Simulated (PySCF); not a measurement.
Gas-phase reaction: 3 SnH3Cl → 2 SnH2 + SnHCl3 + 4 H

Computed with PySCF (xtb for GFN2) and rigid-rotor harmonic-oscillator thermochemistry at 1 bar. † marks an energy on the PBE0/def2-TZVP geometry and frequencies; other levels use their own. CCSD(T) freezes the core. Open shells (unrestricted): H (multiplicity 2); the rest are closed-shell singlets. GFN2 has no spin-polarisation term. Sn: scalar-relativistic def2 core potential, no spin-orbit coupling. SnH3Cl, SnH2, SnHCl3: computed as isolated molecules; such fragments, hydroxides, amides, oligomers or adducts are transient or little studied in the gas. CCSD(T) isn't extrapolated to the basis-set limit.

```
level               ΔH°(298 K), kJ
------------------  --------------
CCSD(T)/def2-SVP†              997
GFN2-xTB                       ___
HF/def2-TZVP†                  ___
M06-2X/def2-TZVP†             1026
PBE/def2-SVP                   981
PBE0/def2-SVP†                 ___
r2SCAN/def2-TZVP†              ___
ωB97M-V/def2-TZVP†            1044
ωB97X-V/def2-TZVP†            1059
```

Question: Fill in the missing entries.

Answer: 
- GFN2-xTB, ΔH°(298 K), kJ: 975
- HF/def2-TZVP†, ΔH°(298 K), kJ: 839
- PBE0/def2-SVP†, ΔH°(298 K), kJ: 1006
- r2SCAN/def2-TZVP†, ΔH°(298 K), kJ: 1040
